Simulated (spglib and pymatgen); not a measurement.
**Tl3CoCl5 in I4/mcm**

Space group I4/mcm (No. 140); a = b = 8.399 Å, c = 14.417 Å, α = β = γ = 90.00°

| atom | site | symmetry | x | y | z |
|---|---|---|---|---|---|
| Tl | 4a | 422 | 0.0000 | 0.0000 | 0.2500 |
| Tl | 8h | m.2m | 0.1597 | 0.3403 | 0.0000 |
| Co | 4b | -42m | 0.0000 | 0.5000 | 0.2500 |
| Cl | 4c | 4/m.. | 0.0000 | 0.0000 | 0.0000 |
| Cl | 16l | ..m | 0.3496 | 0.1504 | 0.1552 |

Q: List all atoms of the conventional cell.

A: 36 atoms, in fractional coordinates:

| atom | x | y | z |
|---|---|---|---|
| Tl | 0.0000 | 0.0000 | 0.2500 |
| Tl | 0.0000 | 0.0000 | 0.7500 |
| Tl | 0.5000 | 0.5000 | 0.2500 |
| Tl | 0.5000 | 0.5000 | 0.7500 |
| Tl | 0.1597 | 0.3403 | 0.0000 |
| Tl | 0.1597 | 0.6597 | 0.5000 |
| Tl | 0.3403 | 0.1597 | 0.5000 |
| Tl | 0.3403 | 0.8403 | 0.0000 |
| Tl | 0.6597 | 0.1597 | 0.0000 |
| Tl | 0.6597 | 0.8403 | 0.5000 |
| Tl | 0.8403 | 0.3403 | 0.5000 |
| Tl | 0.8403 | 0.6597 | 0.0000 |
| Co | 0.0000 | 0.5000 | 0.2500 |
| Co | 0.0000 | 0.5000 | 0.7500 |
| Co | 0.5000 | 0.0000 | 0.2500 |
| Co | 0.5000 | 0.0000 | 0.7500 |
| Cl | 0.0000 | 0.0000 | 0.0000 |
| Cl | 0.0000 | 0.0000 | 0.5000 |
| Cl | 0.5000 | 0.5000 | 0.0000 |
| Cl | 0.5000 | 0.5000 | 0.5000 |
| Cl | 0.1504 | 0.3496 | 0.3448 |
| Cl | 0.1504 | 0.3496 | 0.6552 |
| Cl | 0.1504 | 0.6504 | 0.1552 |
| Cl | 0.1504 | 0.6504 | 0.8448 |
| Cl | 0.3496 | 0.1504 | 0.1552 |
| Cl | 0.3496 | 0.1504 | 0.8448 |
| Cl | 0.3496 | 0.8496 | 0.3448 |
| Cl | 0.3496 | 0.8496 | 0.6552 |
| Cl | 0.6504 | 0.1504 | 0.3448 |
| Cl | 0.6504 | 0.1504 | 0.6552 |
| Cl | 0.6504 | 0.8496 | 0.1552 |
| Cl | 0.6504 | 0.8496 | 0.8448 |
| Cl | 0.8496 | 0.3496 | 0.1552 |
| Cl | 0.8496 | 0.3496 | 0.8448 |
| Cl | 0.8496 | 0.6504 | 0.3448 |
| Cl | 0.8496 | 0.6504 | 0.6552 |

Structure: Materials Project mp-27333, relaxed with DFT. Worked out with spglib and pymatgen to 0.01 Å.
